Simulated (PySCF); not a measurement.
Mg₄, SMILES [Mg]12[Mg]3[Mg]1[Mg]23 (connectivity only; charge and spin as stated), neutral, multiplicity 1.

Geometry optimised at PBE0-D3(BJ)/def2-TZVP.

The numbers are results of PySCF with PBE/def2-TZVPD, not measurements.

Symmetry labels are those of the subgroup D2 that the program uses (full group Td).

**Question.** List the valence orbital energies around the gap with their symmetry. (The exact figures need the calculation; the answer reports its results.)

**Answer.** 
| orbital | symmetry | energy (eV) |
|---|---|---|
| HOMO−7 | B3 | -46.67 |
| HOMO−6 | B1 | -46.66 |
| HOMO−5 | B2 | -46.66 |
| HOMO−4 | B3 | -46.66 |
| HOMO−3 | A | -7.30 |
| HOMO−2 | B1 | -4.47 |
| HOMO−1 | B2 | -4.47 |
| HOMO | B3 | -4.47 |
| LUMO | A | -2.47 |
| LUMO+1 | B1 | -1.92 |
| LUMO+2 | B2 | -1.92 |
| LUMO+3 | B3 | -1.92 |
